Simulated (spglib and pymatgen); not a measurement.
**LiEuAsS3: one structure**

Space group P2₁/c (No. 14); a = 5.7110 Å, b = 13.1206 Å, c = 7.2152 Å, α = 90.00°, β = 104.57°, γ = 90.00°

| atom | site | symmetry | x | y | z |
|---|---|---|---|---|---|
| Li | 4e | 1 | 0.2754 | 0.7082 | 0.0695 |
| Eu | 4e | 1 | 0.3303 | 0.4202 | 0.2315 |
| As | 4e | 1 | 0.1273 | 0.0975 | 0.1656 |
| S | 4e | 1 | 0.7168 | 0.1277 | 0.1149 |
| S | 4e | 1 | 0.2622 | 0.2159 | 0.3965 |
| S | 4e | 1 | 0.8029 | 0.4547 | 0.1436 |

Q: Compute the powder pattern for Cu Kα radiation (λ = 1.54184 Å).

A: Simulated powder pattern, Cu Kα, λ = 1.54184 Å (kinematic, ideal powder, no thermal factors, no anomalous dispersion; the 30 strongest lines at most, above 1 %, up to 2θ = 90°):

```tsv
2θ (°)	d (Å)	I/Imax (%)	hkl
13.50	6.560	97	(020)
17.41	5.094	92	(110)
18.56	4.781	18	(021)
22.39	3.970	69	(-1 2 1)
23.89	3.725	36	(111)
25.51	3.492	71	(002)
25.98	3.430	57	(130)
26.67	3.342	29	(121)
27.19	3.280	27	(040)
27.42	3.253	33	(-1 1 2)
28.97	3.082	40	(022)
30.10	2.969	56	(041)
32.40	2.764	39	(200)
32.43	2.761	100	(-2 1 1)
32.82	2.729	73	(032)
33.65	2.663	78	(-1 3 2)
35.83	2.506	31	(141)
38.55	2.336	46	(211)
39.61	2.276	24	(132)
41.15	2.194	31	(023)
41.29	2.187	33	(060)
41.53	2.174	18	(151)
41.69	2.166	40	(-2 3 2)
46.50	1.953	24	(113)
47.27	1.923	20	(241)
49.16	1.853	24	(062)
49.88	1.828	28	(-3 2 1)
51.95	1.760	28	(251)
57.16	1.612	21	(-3 2 3)
59.71	1.549	21	(223)
```

The structure is the DFT-relaxed one (GGA, GGA+U or r2SCAN) of Materials Project entry mp-1191481. (spglib and pymatgen; tolerance 0.01 Å.)
